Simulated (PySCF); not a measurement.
AlCl₂, SMILES [Cl][Al+][Cl], charge +1.

Geometry: PBE-D3(BJ)/def2-TZVP. The spin state was assumed, not searched. The isomer is the one that the SMILES or the coordinates give; other isomers of the formula were not compared.

Calculation: PBE-D3(BJ)/def2-TZVP run with PySCF.

Frequencies are harmonic and unscaled.

Modes within 1.5 cm⁻¹ of each other (mostly degenerate sets) share a row, with their intensities summed.

Computed harmonic wavenumbers and intensities:
```tsv
mode	ν (cm⁻¹)	IR (km/mol)	moving atoms (share of kinetic energy)
1–2	130	82.0	Al 72 %, Cl 28 %
3	412	0.0	Cl 100 %
4	780	143.2	Al 72 %, Cl 28 %
```
